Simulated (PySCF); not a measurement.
Gas-phase reaction: 4 SiCl₂F₂ ⇌ 2 SiCl₃F + Cl₂ + 2 SiF₃

Method: PySCF energies plus ideal-gas RRHO corrections (1 bar). † marks an energy on the PBE0/def2-TZVP geometry and frequencies; other levels use their own. MP2 and CCSD(T) freeze the core. 6-31G* has spherical d functions here. Open shells (unrestricted): SiF₃ (multiplicity 2); the rest are closed-shell singlets. B3LYP is the form with VWN-RPA correlation. MP2 isn't extrapolated to the basis-set limit; its ΔH°(298 K) is 759.7 kJ in def2-SVP and 754.7 kJ in def2-TZVPP. CCSD(T) isn't extrapolated to the basis-set limit; its ΔH°(298 K) is 745.3 kJ in def2-SVP and 745.7 kJ in def2-TZVPP. The harmonic model lacks anharmonicity and excited electronic states, which grow with temperature; levels with a mode under 35 cm⁻¹ are left out.

```csv
level,"ΔE electronic, kJ","ΔH°(298 K), kJ","ΔS°(298 K), J/K","ΔG°(1400 K), kJ"
B3LYP/6-31G*,738,730,161,513
B3LYP/def2-TZVP†,707,699,160,483
CCSD(T)/def2-SVP†,753,745,160,530
CCSD(T)/def2-TZVPP†,754,746,160,530
HF/def2-TZVP†,691,683,160,467
M06-2X/def2-TZVP†,736,729,160,513
MP2/def2-TZVPP†,763,755,160,539
LDA/def2-TZVP†,751,743,160,528
```
ΔH° is lowest at HF/def2-TZVP† and highest at MP2/def2-TZVPP†. No reference value is set beside these.
